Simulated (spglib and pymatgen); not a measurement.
Space group Pnma (No. 62); a = 7.7034 Å, b = 4.7462 Å, c = 8.0204 Å, α = 90.00°, β = 90.00°, γ = 90.00°

| atom | site | symmetry | x | y | z |
|---|---|---|---|---|---|
| Sr | 4c | .m. | 0.0200 | 0.2500 | 0.3179 |
| Sn | 4c | .m. | 0.1617 | 0.2500 | 0.9250 |
| Pt | 4c | .m. | 0.2005 | 0.7500 | 0.1067 |

All Sn atoms are moved by 0.15 Å along [111], the rest is kept.

Problem. What space group results, and how do the sites split?

Solution. Triclinic, point group 1 (order 1, from 8), Pearson symbol aP12. Sites in one of the equivalent settings:

Space group P1 (No. 1); a = 4.7462 Å, b = 7.7034 Å, c = 8.0204 Å, α = 90.00°, β = 90.00°, γ = 90.00°

```csv
atom,site,symmetry,x,y,z
Sr,1a,1,0.2500,0.0200,0.3179
Sr,1a,1,0.7500,0.9800,0.6821
Sr,1a,1,0.7500,0.4800,0.8179
Sr,1a,1,0.2500,0.5200,0.1821
Sn,1a,1,0.2376,0.6493,0.5626
Sn,1a,1,0.7376,0.3259,0.4126
Sn,1a,1,0.7376,0.8259,0.0626
Sn,1a,1,0.2376,0.1493,0.9126
Pt,1a,1,0.7500,0.2005,0.1067
Pt,1a,1,0.2500,0.7995,0.8933
Pt,1a,1,0.2500,0.2995,0.6067
Pt,1a,1,0.7500,0.7005,0.3933
```

Structure: Materials Project mp-20001, relaxed with DFT. Worked out with spglib and pymatgen to 0.01 Å.
